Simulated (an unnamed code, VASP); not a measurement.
**SnTe2 (1T-SnTe2 bilayer, AA) in two plane-wave programs**

One calculation is typed for both programs; each brings its own data sets. How far apart do they land? Of the first pair: The structure shown is the start of the unnamed-code relaxation below; VASP solves that cell, so the two are compared at the walk's first step.

Program: the unnamed code. Level of theory: plane waves, with VASP 6.6.1 beside it; LDA. Results are calculated unless marked as measured.

**1. The structure**

The cell holds 6 atoms: 4 Te and 2 Sn. Cell: a = 3.785 Å, b = 3.785 Å, c = 49.605 Å, α = 90.0°, β = 90.0°, γ = 120.0°. Vacuum lies along c.

**2. The unnamed code: relaxation, LDA**

The unnamed code runs on its default PAW (the set named soft_2) files.

The two programs are compared at the cell with which this relaxation starts, whose forces are those of its first step.

Contents of input.yaml:

```yaml
crystal:
  lattice:
    - [3.784553, 0.0, 0.0]
    - [-1.8922765, 3.27751904, 0.0]
    - [0.0, 0.0, 49.6046922056]
  atoms:
    - { symbol: Te, position: [0.6666666667, 0.3333333333, 0.406211572] }
    - { symbol: Sn, position: [0.0, 0.0, 0.4364742949] }
    - { symbol: Te, position: [0.3333333333, 0.6666666667, 0.4667370177] }
    - { symbol: Te, position: [0.6666666667, 0.3333333333, 0.5332629823] }
    - { symbol: Sn, position: [0.0, 0.0, 0.5635257051] }
    - { symbol: Te, position: [0.3333333333, 0.6666666667, 0.593788428] }
  periodic: [true, true, false]
kpoints:
  mp_grid: { grid: [12, 12, 1] }
hamiltonian:
  xc: lda
scf:
  occupations: { method: fermi_dirac, width: 0.05 }
  convergence: { dr2_threshold: 1.0e-09 }
relax:
  f_tol: 0.004
  max_steps: 90
  cell: {}
output:
  write_potential: true
  write_density: true
  volumetric_format: npy
```

Launch:

```bash
$ dft run input.yaml --threads 4 --pin off --max-ram 12288MiB --backend cpu --events-out ev --progress --plain --runs-dir out
```

Numbers of over 12 decimals in the logs are rounded to 6 here.

The log of the run:

```text
Warning: relax.cell: scf.convergence.dr2_threshold = 1e-9 eV is looser than the 1.60999855816e-10 eV advised for a relaxation that steers and ends on the stress (1e-10 eV for each atom of the cell: 6, times the square of relax.cell.stress_2d_tol = 0.05 N/m over 19.3 Å (the atoms' height at the walk's start and 5 Å past either face), 2.590e-2 GPa, over a crystal's default 0.05). What an SCF threshold leaves in a stress goes as its square root, and in the free energy as the threshold itself, and one threshold admits the most on a small cell: [figures from the program's tests cut] Set scf.convergence.dr2_threshold to 1.60999855816e-10 eV or tighter. [rest of the remark cut]
Engine: dft, aarch64-unknown-linux-gnu
Pseudopotentials: kind: paw
Pseudopotential: Te, paw, valence charge 16, recommended cutoff 420 eV (normal), Te.paw
Pseudopotential: Sn, paw, valence charge 14, recommended cutoff 420 eV (normal), Sn.paw
Functional definition: SPW92
  exchange = slater_x
  correlation = pw_c
Crystal: 6 atoms, lattice volume = 615.294 Å³
Basis set: ecut = 420 eV, 12081 PW (Γ)
Bands: 56, of which v1, the nominal top of the filled ones, is band 46 counted from 1 (45 counted from 0)
Symmetry: 12 space group operations
Space group: P-3m1 (ITA 164), of the structure as read, at distance tolerance 8.5e-5 Å
k-points: 19 of 144
Non-local potential: Te, projectors of the file, l = 0: 2, l = 1: 2, l = 2: 2, l = 3: 2
Non-local potential: Sn, projectors of the file, l = 0: 2, l = 1: 2, l = 2: 2, l = 3: 2
PAW form: soft (Blöchl's): semilocal exchange-correlation on the pseudo side does not see the compensation charge
PAW frozen core: Te, regenerated for the run's functional, and the local potential with it (the file was generated under x = pbe(κ = 0.804, μ = 0.219515), c = pbe(β = 0.066725))
PAW frozen core: Sn, regenerated for the run's functional, and the local potential with it (the file was generated under x = pbe(κ = 0.804, μ = 0.219515), c = pbe(β = 0.066725))
PAW one-centre angular grid: Te, 590 points (default); XC on 64 Gauss nodes
PAW one-centre angular grid: Sn, 590 points (default); XC on 64 Gauss nodes
Initial density: superposition of atomic densities (neutral atoms: chi_scale 0, normalization atom), corrected by the library's trained network
Initial wavefunctions: pseudopotential atomic-orbital guess
Functional: x = slater, c = lda
SCF iter   1: F=—  HF=-39064.786261 eV  |F-HF|=—  |Δ(HF+E_count)|=         —  Δρ=3.09e-3  dr2=9.12e-2  ethr=1.77e-3  ⟨swp⟩=17.4  Hψ=7327  notcnv=0  defer=18
preconditioner: auto → LDOS  [metal: Δε(μ)=0.085 eV  Ē_g=9.756 eV  σ=0.050 eV  W_gap=0.39  n_scr=84 (ndim 8)  ℏωp=8.5 eV  f_vac=0.732  D(μ)=2.20/eV (n_scr^D=12)  β→1.0]
SCF iter   2: F=—  HF=-39064.783328 eV  |F-HF|=—  |Δ(HF+E_count)|=   2.93e-3  Δρ=1.49e-3  dr2=3.87e-2  ethr=9.92e-5  ⟨swp⟩=4.8  Hψ=2980  notcnv=0  defer=60
SCF iter   3: F=—  HF=-39064.774610 eV  |F-HF|=—  |Δ(HF+E_count)|=   8.72e-3  Δρ=5.58e-4  dr2=6.06e-3  ethr=4.20e-5  ⟨swp⟩=3.2  Hψ=2349  notcnv=0  defer=60
SCF iter   4: F=—  HF=-39064.773426 eV  |F-HF|=—  |Δ(HF+E_count)|=   1.18e-3  Δρ=1.31e-4  dr2=3.00e-4  ethr=6.59e-6  ⟨swp⟩=3.0  Hψ=2015  notcnv=0  defer=60
SCF iter   5: F=—  HF=-39064.773390 eV  |F-HF|=—  |Δ(HF+E_count)|=   3.61e-5  Δρ=2.63e-5  dr2=2.75e-5  ethr=3.26e-7  ⟨swp⟩=2.6  Hψ=1790  notcnv=0  defer=60
SCF iter   6: F=—  HF=-39064.773397 eV  |F-HF|=—  |Δ(HF+E_count)|=   6.97e-6  Δρ=1.05e-5  dr2=1.66e-6  ethr=2.99e-8  ⟨swp⟩=3.0  Hψ=1582  notcnv=0  defer=60
SCF iter   7: F=—  HF=-39064.773414 eV  |F-HF|=—  |Δ(HF+E_count)|=   1.76e-5  Δρ=2.42e-6  dr2=6.57e-8  ethr=1.81e-9  ⟨swp⟩=3.3  Hψ=2257  notcnv=0  defer=60
SCF iter   8: F=—  HF=-39064.773414 eV  |F-HF|=—  |Δ(HF+E_count)|=   5.89e-8  Δρ=1.32e-6  dr2=1.31e-8  ethr=7.14e-11  ⟨swp⟩=3.2  Hψ=2258  notcnv=0  defer=60
SCF iter   9: F=-39064.773414 eV  HF=-39064.773414 eV  |F-HF|=2.62e-10  |Δ(HF+E_count)|=   1.79e-9  Δρ=3.30e-7  dr2=8.58e-10  ethr=1.09e-12  ⟨swp⟩=11.3  Hψ=9241  notcnv=0
SCF 1 converged in 9 iterations: F = -39064.773414 eV  dr2 = 8.58e-10
  greatest PAW one-centre occupation: 0.999 electrons in one spin orbital (limit 2), on the Te atom at site 3 (counted from 0), in its partial waves of l = 2
[...]
preconditioner: auto → LDOS  [metal: Δε(μ)=0.044 eV  Ē_g=8.536 eV  σ=0.050 eV  W_gap=0.21  n_scr=108 (ndim 8)  ℏωp=7.8 eV  f_vac=0.733  D(μ)=3.75/eV (n_scr^D=14)  β→1.0]
SCF iter   2: F=—  HF=-39068.161898 eV  |F-HF|=—  |Δ(HF+E_count)|=   2.70e-3  Δρ=2.13e-5  dr2=2.45e-6  ethr=1.35e-8  ⟨swp⟩=3.3  Hψ=2366  notcnv=0
SCF iter   3: F=—  HF=-39068.161897 eV  |F-HF|=—  |Δ(HF+E_count)|=   5.86e-7  Δρ=7.06e-6  dr2=1.85e-7  ethr=2.67e-9  ⟨swp⟩=3.0  Hψ=2418  notcnv=0
SCF iter   4: F=—  HF=-39068.161911 eV  |F-HF|=—  |Δ(HF+E_count)|=   1.37e-5  Δρ=1.14e-6  dr2=7.05e-9  ethr=2.02e-10  ⟨swp⟩=2.7  Hψ=2269  notcnv=0
SCF iter   5: F=-39068.161912 eV  HF=-39068.161912 eV  |F-HF|=4.15e-8  |Δ(HF+E_count)|=   1.20e-6  Δρ=3.01e-7  dr2=9.97e-10  ethr=1.09e-12  ⟨swp⟩=19.7  Hψ=9204  notcnv=0
SCF 13 converged in 5 iterations: F = -39068.161912 eV  dr2 = 9.97e-10
relax step  13: F+E_penalty+E_count = -39068.16191192 eV  Δ(F+E_penalty+E_count) = -7.366e-3 eV  max|allowed force component| = 2.096e-3 eV/Å  Δτ_max = 0.0000 Å  P = -0.020 N/m  Ω = 727.749 Å³  fix = [c, alpha, beta]  reactions: c -0.000 N/m  stress off target by 2.04e-2 N/m on what of the cell is left free  SCF on the basis re-selected at this cell (its energy is not comparable with the rows above)  (5 SCF iters)
basis re-selected at this cell: Δ(F+E_penalty+E_count) = -7.366e-3 eV, ΔP = -0.016 N/m vs the last step (what re-selecting the basis moved, of the pressure what is left beyond the Pulay correction that the steps carried, after the strain that the cell walked since its last selection, with what the two solves' SCF thresholds leave and, on support functions, any second-order correction that the steps lacked; it is no measure of the basis error at this ecutwfc). The dense FFT grid was sized anew with the basis: this SCF ran on 30×30×360 points, the steps before it on 27×27×360, so part of this shift can come from that change (see relax.cell in the input reference). [rest of the remark cut]
WARN: The output density's exchange-correlation potential varies sharply where the density is thin. Do not read a vacuum level from v_tot or v_xc, or from such a field of the output density. On a cell that repeats whose density bears no net charge and no dipole along the vacuum's axis use v_es (v_loc + v_h of the components); under efield.dipole_correction with no amplitude use v_es + v_field, which holds any externa [...]
SCF converged after 5 iterations
Free energy (F): -39068.161912 eV
Harris-Foulkes:  -39068.161912 eV  (|F-HF|=4.15e-8)
Internal energy: -39068.131982 eV  (E = F + TS)
E sigma→0 (E₀):  -39068.146947 eV
Entropy (-TS):   -0.029930 eV (-4.988 meV/atom)
Fermi energy:    -5.114425 eV
--- Per-component energies (eV) ---
  E_band       = -2528.389154
  E_kinetic    = 1105.224949
  E_local      = -455989.160468  (includes V_loc(G=0)·N_el)
  E_nonlocal   = -1273.716954
  E_hartree    = 228245.571876
  E_xc         = -1253.285423
  E_vxc        = -616.700830  (∫ρ·V_xc dr)
  E_paw        = -26032.924912  (= ΣΔE_a)
  E_vpaw       = -2245.178849  (= ΣTr[D̂ρ^β])
  E_aug_tail   = -0.000793  (compensation charges beyond the density's cutoff)
  E_ewald      = 216126.595303
  E_core_change = 3.564441  (= ΣΔE_core)
  E_smearing   = -0.029930  (= −TS)
  E_closure    = 0.000000  (closes the sum)
  Σ components = -39068.161912   (vs F -39068.161912, Δ=0.00e0)
--- Forces (eV/Å), atoms counted from 1 ---
  atom   1  Te     0.00000000     0.00000000     0.00209637
  atom   2  Sn     0.00000000     0.00000000    -0.00112459
  atom   3  Te     0.00000000     0.00000000    -0.00128204
  atom   4  Te    -0.00000000    -0.00000000     0.00128204
  atom   5  Sn    -0.00000000    -0.00000000     0.00112459
  atom   6  Te    -0.00000000    -0.00000000    -0.00209637
  max |Σ_I F_I| component: 4.63e-18 eV/Å
--- 2D stress c σ (N/m, compression-positive) ---
       -0.020383       0.000000      -0.000000
        0.000000      -0.020383       0.000000
       -0.000000       0.000000      -0.000000
  P = ½ c Tr σ = -0.0204 N/m
--- Band table (eV; the first three rows and the last of 19) ---
  k-point 0: bands = [... 42 lower, -5.7257, -5.7257, -5.3192, -5.3192, -4.7782, -3.9050, -2.9558, -2.5002, ... 6 higher]
  k-point 1: bands = [... 42 lower, -5.8111, -5.7491, -5.5761, -5.2308, -4.1537, -3.8988, -2.7445, -2.3614, ... 6 higher]
  k-point 2: bands = [... 42 lower, -6.5073, -5.8842, -5.1757, -5.1534, -4.6328, -3.7217, -2.4797, -2.0428, ... 6 higher]
  k-point 18: bands = [... 42 lower, -7.2871, -7.2871, -5.6736, -5.5287, -5.5287, -3.9876, -1.7619, -1.7619, ... 6 higher]
  the weakly bound empty levels are not read free of the cell's end (no_gap_told)
--- Relaxed structure (12 steps of the walk, 10 accepted, 1 SCFs on fresh bases) ---
  F+E_penalty+E_count = -39068.16191192 eV   max|allowed force component| = 2.096e-3 eV/Å   (the final SCF, on the basis selected at the relaxed cell)
  cell:  # Å, volume = 727.7487 Å³
    - [4.115893, 0, 0]
    - [-2.057946, 3.564468, 0]
    - [0, 0, 49.6046922056]
  atoms:
    - { symbol: Te, position: [0.666667, 0.333333, 0.406269] }
    - { symbol: Sn, position: [1.1793702814481757e-18, 2.358740562896354e-18, 0.440686] }
    - { symbol: Te, position: [0.333333, 0.666667, 0.477386] }
    - { symbol: Te, position: [0.666667, 0.333333, 0.522614] }
    - { symbol: Sn, position: [-1.1793702814481803e-18, -2.358740562896353e-18, 0.559314] }
    - { symbol: Te, position: [0.333333, 0.666667, 0.593731] }
```

It took 2.3 min on 4 threads of Arm Neoverse V1, shared host; peak memory 1.6 GiB.

In the SCF lines HF is the Harris–Foulkes energy and dr2 the Hartree energy of the density residual, in eV; the loop may stop once dr2 is under the threshold and the program's other checks hold. Hψ counts applications of the Hamiltonian.

**3. VASP: single point, LDA, start cell, pair 1**

The same cell, functional (in two slightly different forms), mesh and smearing now go to VASP, with its own data sets.

Lines of VASP's logs that name or quote its potential files are left out.

Contents of INCAR:

```
SYSTEM = SnTe2
PREC = Accurate
ENCUT = 400
EDIFF = 1E-06
NELM = 120
ISMEAR = -1
SIGMA = 0.05
LREAL = .FALSE.
ALGO = Normal
GGA = CA
NBANDS = 32
LORBIT = 11
LWAVE = .FALSE.
LCHARG = .FALSE.
ISIF = 2
LDIPOL = .TRUE.
IDIPOL = 3
DIPOL = 0.5 0.5 0.5
LVHAR = .TRUE.
LASPH = .TRUE.
GGA_COMPAT = .FALSE.
NELMDL = -8
KPAR = 2
```

Contents of POSCAR:

```
SnTe2
1.0
    3.7845530000      0.0000000000      0.0000000000
   -1.8922770000      3.2775190000      0.0000000000
    0.0000000000      0.0000000000     49.6046920000
Te Sn
4 2
Direct
    0.6666667920      0.3333332316      0.4062115737
    0.3333334723      0.6666667684      0.4667370175
    0.6666667920      0.3333332316      0.5332629825
    0.3333334723      0.6666667684      0.5937884263
    0.0000000000      0.0000000000      0.4364742956
    0.0000000000      0.0000000000      0.5635257044
```

Contents of KPOINTS:

```
Automatic mesh
0
Gamma
12 12 1
0 0 0
```

Potentials, in the order of the species: Te and Sn_d (LDA family, release 64).

Launch:

```bash
$ mpirun -np 2 vasp_std
```

The log of the run:

```text
[banner, memory and clock lines left out]
running    2 mpi-ranks, on    1 nodes
 distrk:  each k-point on    1 cores,    2 groups
 distr:  one band on    1 cores,    1 groups

 POSCAR found type information on POSCAR TeSn
 POSCAR found :  2 types and       6 ions
 LDA part: xc-table for (Slater(with rela. corr.)+CA(PZ))
 , standard interpolation
 POSCAR, INCAR and KPOINTS ok, starting setup
 FFT: planning ... GRIDC
 FFT: planning ... GRID_SOFT
 FFT: planning ... GRID
 WAVECAR not read
 entering main loop
       N       E                     dE             d eps       ncg     rms          rms(c)
DAV:   1     0.364098841153E+03    0.36410E+03   -0.19098E+04  1552   0.105E+03
DAV:   2     0.151731985990E+02   -0.34893E+03   -0.34415E+03  1624   0.253E+02
DAV:   3    -0.200961827459E+02   -0.35269E+02   -0.34994E+02  1520   0.108E+02
DAV:   4    -0.213992487308E+02   -0.13031E+01   -0.13009E+01  1640   0.230E+01
DAV:   5    -0.214442787822E+02   -0.45030E-01   -0.45020E-01  1800   0.416E+00
DAV:   6    -0.214461724407E+02   -0.18937E-02   -0.18936E-02  1864   0.682E-01
DAV:   7    -0.214462348694E+02   -0.62429E-04   -0.62428E-04  1888   0.109E-01
DAV:   8    -0.214462372048E+02   -0.23354E-05   -0.23351E-05  1672   0.180E-02    0.169E+01
DAV:   9    -0.211133939745E+02    0.33284E+00   -0.31437E-01  1720   0.521E+00    0.105E+01
DAV:  10    -0.210054927104E+02    0.10790E+00   -0.35319E-01  1688   0.357E+00    0.107E+00
DAV:  11    -0.209969215050E+02    0.85712E-02   -0.46963E-02  1600   0.198E+00    0.499E-01
DAV:  12    -0.209969282373E+02   -0.67322E-05   -0.23232E-03  1576   0.252E-01    0.144E-01
DAV:  13    -0.209969781767E+02   -0.49939E-04   -0.14816E-04  1744   0.950E-02    0.634E-02
DAV:  14    -0.209970600061E+02   -0.81829E-04   -0.30770E-05  1608   0.277E-02    0.194E-02
[...]
DAV:  18    -0.209972383606E+02   -0.21643E-04   -0.74508E-07  1048   0.491E-03    0.184E-03
DAV:  19    -0.209972719405E+02   -0.33580E-04   -0.26704E-06  1088   0.388E-03    0.344E-03
DAV:  20    -0.209972780463E+02   -0.61058E-05   -0.31028E-07  1016   0.309E-03    0.125E-03
DAV:  21    -0.209972862774E+02   -0.82311E-05   -0.17838E-07   936   0.137E-03    0.522E-04
DAV:  22    -0.209972907126E+02   -0.44352E-05   -0.75578E-08   944   0.863E-04    0.781E-04
DAV:  23    -0.209972929330E+02   -0.22204E-05   -0.41567E-08   912   0.652E-04    0.371E-04
DAV:  24    -0.209972939696E+02   -0.10367E-05   -0.14701E-08   896   0.573E-04    0.171E-04
DAV:  25    -0.209972942585E+02   -0.28887E-06   -0.45025E-09   880   0.334E-04
   1 F= -.20997294E+02 E0= -.20988415E+02  d E =-.177583E-01
```

[end of part 1 of 2]

[Lines on the potential files, build, host, timing and source positions are cut from VASP's logs without a mark.]

[Logs are printed without paths, hosts, clocks, repeated set-up lines and the standing remarks that a program may print on its own settings, such as how far it seeks lower states.]

[Hosts, paths, dates, database ids (printed as entryN), source tags and the programs' standing remarks are cut or masked in the printed files.]

[VASP runs that did not converge can be left out without a line of their own.]
